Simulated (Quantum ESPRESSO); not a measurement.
## Quadrupole interaction in Tl(BH)6

```xyz
26
Lattice="0.0000 5.3314 5.3314 5.3314 0.0000 5.3314 5.3314 5.3314 0.0000" Properties=species:S:1:pos:R:3 pbc="T T T"
Tl     7.9971     7.9971     7.9971
Tl     2.6657     2.6657     2.6657
B      9.2227     5.3314     6.2141
B      1.4401     5.3314     4.4488
B      1.4401     5.3314     6.2141
B      9.2227     5.3314     4.4488
B      6.2141     9.2227     5.3314
B      4.4488     1.4401     5.3314
B      6.2141     1.4401     5.3314
B      4.4488     9.2227     5.3314
B      5.3314     6.2141     9.2227
B      5.3314     4.4488     1.4401
B      5.3314     6.2141     1.4401
B      5.3314     4.4488     9.2227
H      2.4743     5.3314     6.8228
H      8.1885     5.3314     3.8400
H      8.1885     5.3314     6.8228
H      2.4743     5.3314     3.8400
H      6.8228     2.4743     5.3314
H      3.8400     8.1885     5.3314
H      6.8228     8.1885     5.3314
H      3.8400     2.4743     5.3314
H      5.3314     6.8228     2.4743
H      5.3314     3.8400     8.1885
H      5.3314     6.8228     8.1885
H      5.3314     3.8400     2.4743
```
The cell comes from the Materials Project (a computed structure). It is Tl(BH)6 in Fm-3; whether this form has been observed was not checked. Stability against distortions was not tested.

Computed: field gradients by PBE PAW (JTH datasets; density from pw.x of a modified build of Quantum ESPRESSO, gradients reconstructed from it by a script), 30 Ha, k-mesh 4×4×4 through Γ.

```tsv
site	site symmetry	Vzz (10²¹ V/m²)	η_Q	∣C_Q∣ (MHz)
Tl (atoms 1, 2)	23	0	–	–
B (atoms 3, 4, 5, 6, 7, 8, …)	m	-0.95	0.11	0.93 (¹¹B)
H (atoms 15, 16, 17, 18, 19, 20, …)	m	1.92	0.04	0.13 (²H)
```

Quadrupole moments taken as inputs (sizes, barn, from the tables of PySCF and pymatgen): ¹¹B 0.0406, ²H 0.00286.

Convention: |Vzz| is the largest principal value, η_Q = (Vxx − Vyy)/Vzz, |C_Q| = |eQVzz/h|. Cores are frozen. Against all-electron runs on small test molecules, this scheme's |Vzz| missed by +19 % on B, −3 to +1 % on H. Static lattice: thermal averaging is not included.
